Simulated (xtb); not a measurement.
xtb input (GFN2-xTB):

```bash
xtb mol.xyz --gfn 2 --sp --chrg 1 --uhf 0
```
mol.xyz:
```
4

Ge    -0.08275598     0.53781547     0.33165785
Cl     1.82797786    -0.31650379    -0.26015654
Cl    -1.66244819    -0.72097814    -0.47520065
H     -0.16581297     0.42709784     1.88802085
```

Output:

```
           -------------------------------------------------
          |                Calculation Setup                |
           -------------------------------------------------

           -------------------------------------------------
          |                 G F N 2 - x T B                 |
           -------------------------------------------------

        Reference                      10.1021/acs.jctc.8b01176
      * Hamiltonian:
        H0-scaling (s, p, d)           1.850000    2.230000    2.230000
        zeta-weighting                 0.500000
      * Dispersion:
        s8                             2.700000
        a1                             0.520000
        a2                             5.000000
        s9                             5.000000
      * Repulsion:
        kExp                           1.500000    1.000000
        rExp                           1.000000
      * Coulomb:
        alpha                          2.000000
        third order                    shell-resolved
        anisotropic                    true
        a3                             3.000000
        a5                             4.000000
        cn-shift                       1.200000
        cn-exp                         4.000000
        max-rad                        5.000000

          ...................................................
          :                      SETUP                      :
          :.................................................:
          :  # basis functions                  31          :
          :  # atomic orbitals                  28          :
          :  # shells                           10          :
          :  # electrons                        18          :
          :  max. iterations                   250          :
          :  Hamiltonian                  GFN2-xTB          :
          :  restarted?                      false          :
          :  GBSA solvation                  false          :
          :  PC potential                    false          :
          :  electronic temp.          300.0000000     K    :
          :  accuracy                    1.0000000          :
          :  -> integral cutoff          0.2500000E+02      :
          :  -> integral neglect         0.1000000E-07      :
          :  -> SCF convergence          0.1000000E-05 Eh   :
          :  -> wf. convergence          0.1000000E-03 e    :
          :  Broyden damping             0.4000000          :
          :  net charge                          1          :
          :  unpaired electrons                  0          :
          ...................................................

 iter      E             dE          RMSdq      gap      omega  full diag
   1     -7.7967046 -0.779670E+01  0.292E+01    0.28       0.0  T
   2     -8.0933693 -0.296665E+00  0.304E+01    5.43       1.0  T
   3    -10.7762633 -0.268289E+01  0.123E+01    3.27       1.0  T
   4    -10.8578272 -0.815639E-01  0.116E+01    3.06       1.0  T
   5    -10.8133751  0.444521E-01  0.122E+01    3.16       1.0  T
   6    -11.1025780 -0.289203E+00  0.502E+00    2.08       1.0  T
   7    -11.1259361 -0.233580E-01  0.512E+00    1.73       1.0  T
   8    -11.1231825  0.275360E-02  0.601E+00    1.80       1.0  T
   9    -11.1147863  0.839615E-02  0.344E+00    1.93       1.0  T
  10    -11.1298387 -0.150524E-01  0.202E+00    1.53       1.0  T
  11    -11.1297456  0.930970E-04  0.174E+00    1.52       1.0  T
  12    -11.1294393  0.306283E-03  0.489E-01    1.62       1.0  T
  13    -11.1295791 -0.139745E-03  0.425E-01    1.61       1.0  T
  14    -11.1299181 -0.339050E-03  0.771E-02    1.55       1.0  T
  15    -11.1299223 -0.416582E-05  0.408E-02    1.55       1.2  T
  16    -11.1299243 -0.194852E-05  0.692E-03    1.56       7.2  T
  17    -11.1299243 -0.502641E-07  0.293E-03    1.56      17.1  T
  18    -11.1299243 -0.682138E-08  0.423E-03    1.56      11.8  T
  19    -11.1299243 -0.148397E-08  0.771E-04    1.56      64.8  T
  20    -11.1299243  0.544098E-11  0.228E-04    1.56     219.7  T

   *** convergence criteria satisfied after 20 iterations ***

         #    Occupation            Energy/Eh            Energy/eV
      -------------------------------------------------------------
         1        2.0000           -1.2564331             -34.1893
       ...           ...                  ...                  ...
         3        2.0000           -0.9060065             -24.6537
         4        2.0000           -0.6993670             -19.0307
         5        2.0000           -0.6986075             -19.0101
         6        2.0000           -0.6773234             -18.4309
         7        2.0000           -0.6644419             -18.0804
         8        2.0000           -0.6611488             -17.9908
         9        2.0000           -0.6541861             -17.8013 (HOMO)
        10                         -0.5969179             -16.2430 (LUMO)
        11                         -0.4041602             -10.9978
        12                         -0.3883812             -10.5684
        13                         -0.3400838              -9.2542
        14                         -0.2239935              -6.0952
       ...                                ...                  ...
        28                          0.6977705              18.9873
      -------------------------------------------------------------
                  HL-Gap            0.0572682 Eh            1.5583 eV
             Fermi-level           -0.6255520 Eh          -17.0221 eV

 SCC (total)                   0 d,  0 h,  0 min,  0.009 sec
 SCC setup                      ...        0 min,  0.000 sec (  2.315%)
 Dispersion                     ...        0 min,  0.000 sec (  0.497%)
 classical contributions        ...        0 min,  0.000 sec (  0.365%)
 integral evaluation            ...        0 min,  0.001 sec ( 13.092%)
 iterations                     ...        0 min,  0.006 sec ( 64.005%)
 molecular gradient             ...        0 min,  0.002 sec ( 18.092%)
 printout                       ...        0 min,  0.000 sec (  1.358%)

         :::::::::::::::::::::::::::::::::::::::::::::::::::::
         ::                     SUMMARY                     ::
         :::::::::::::::::::::::::::::::::::::::::::::::::::::
         :: total energy             -11.122827626807 Eh    ::
         :: gradient norm              0.069028519020 Eh/a0 ::
         :: HOMO-LUMO gap              1.558348262098 eV    ::
         ::.................................................::
         :: SCC energy               -11.129923960546 Eh    ::
         :: -> isotropic ES            0.092892643897 Eh    ::
         :: -> anisotropic ES         -0.008733539820 Eh    ::
         :: -> anisotropic XC         -0.005207250772 Eh    ::
         :: -> dispersion             -0.002384049433 Eh    ::
         :: repulsion energy           0.007096333739 Eh    ::
         :: add. restraining           0.000000000000 Eh    ::
         :: total charge               1.000000000000 e     ::
         :::::::::::::::::::::::::::::::::::::::::::::::::::::

           -------------------------------------------------
          |                Property Printout                |
           -------------------------------------------------

    * Orbital Energies and Occupations

         #    Occupation            Energy/Eh            Energy/eV
      -------------------------------------------------------------
         1        2.0000           -1.2564331             -34.1893
         2        2.0000           -1.2544268             -34.1347
         3        2.0000           -0.9060065             -24.6537
         4        2.0000           -0.6993670             -19.0307
         5        2.0000           -0.6986075             -19.0101
Note: The following floating-point exceptions are signalling: IEEE_UNDERFLOW_FLAG IEEE_DENORMAL
normal termination of xtb
         6        2.0000           -0.6773234             -18.4309
         7        2.0000           -0.6644419             -18.0804
         8        2.0000           -0.6611488             -17.9908
         9        2.0000           -0.6541861             -17.8013 (HOMO)
        10                         -0.5969179             -16.2430 (LUMO)
        11                         -0.4041602             -10.9978
        12                         -0.3883812             -10.5684
        13                         -0.3400838              -9.2542
        14                         -0.2239935              -6.0952
        15                         -0.2169345              -5.9031
        16                         -0.2067138              -5.6250
        17                         -0.2066173              -5.6223
        18                         -0.2045348              -5.5657
        19                         -0.2039948              -5.5510
        20                         -0.2038105              -5.5460
       ...                                ...                  ...
        28                          0.6977705              18.9873
      -------------------------------------------------------------
                  HL-Gap            0.0572682 Eh            1.5583 eV
             Fermi-level           -0.6255520 Eh          -17.0221 eV

     #   Z          covCN         q      C6AA      α(0)
     1  32 Ge       2.542     0.373   214.156    28.685
     2  17 Cl       0.812     0.191    93.558    14.797
     3  17 Cl       0.812     0.191    93.558    14.797
     4   1 H        0.918     0.245     0.896     1.481

 Mol. C6AA /au·bohr⁶  :       1205.064627
 Mol. C8AA /au·bohr⁸  :      71297.383122
 Mol. α(0) /au        :         59.759321

Wiberg/Mayer (AO) data.
largest (>0.10) Wiberg bond orders for each atom

 ---------------------------------------------------------------------------
     #   Z sym  total        # sym  WBO       # sym  WBO       # sym  WBO
 ---------------------------------------------------------------------------
     1  32 Ge   3.412 --     3 Cl   1.411     2 Cl   1.411     4 H    0.590
     2  17 Cl   1.742 --     1 Ge   1.411     4 H    0.175     3 Cl   0.155
     3  17 Cl   1.742 --     1 Ge   1.411     4 H    0.175     2 Cl   0.155
     4   1 H    0.940 --     1 Ge   0.590     2 Cl   0.175     3 Cl   0.175
 ---------------------------------------------------------------------------

Topologies differ in total number of bonds
Writing topology from bond orders to xtbtopo.mol

molecular dipole:
                 x           y           z       tot (Debye)
 q only:       -0.075       0.203       0.844
   full:       -0.097       0.492       0.641       2.069
molecular quadrupole (traceless):
                xx          xy          yy          xz          yz          zz
 q only:        1.977       0.452      -2.865      -0.145       1.850       0.887
  q+dip:        3.784       0.563      -2.655      -0.052       3.096      -1.130
   full:        1.701       0.132      -0.343      -0.012       1.735      -1.358

           -------------------------------------------------
          | TOTAL ENERGY              -11.122827626807 Eh   |
          | GRADIENT NORM               0.069028519020 Eh/α |
          | HOMO-LUMO GAP               1.558348262098 eV   |
           -------------------------------------------------

------------------------------------------------------------------------
------------------------------------------------------------------------
 total:
 SCF:
```

This state (charge 1, singlet) is run at the relaxed geometry of the species with charge 0 and multiplicity 2.
